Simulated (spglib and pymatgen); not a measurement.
Space group P6₃/mmc (No. 194); a = b = 5.529 Å, c = 4.397 Å, α = β = 90.00°, γ = 120.00°

```
atom  site  symmetry       x       y       z
----  ----  --------  ------  ------  ------
Os      6h       mm2  0.1664  0.3327  0.2500
W       2d      -6m2  0.6667  0.3333  0.2500
```

Task: Decompose the zone-centre vibrations into irreducible representations and say which are IR or Raman active.

Result: Point group 6/mmm, 8 atoms in the primitive cell, 24 modes. Γ = A1g + A2g + 2B1g + E1g + 3E2g + 2A2u + B1u + B2u + 3E1u + E2u. Acoustic: A2u + E1u. IR active: A2u + 2E1u. Raman active: A1g + E1g + 3E2g. Silent: A2g + 2B1g + B1u + B2u + E2u. (Labels as in phonopy's character tables, standard setting.)

The structure is the DFT-relaxed one (GGA, GGA+U or r2SCAN) of Materials Project entry mp-1186374. By spglib and pymatgen, symprec 0.01 Å.
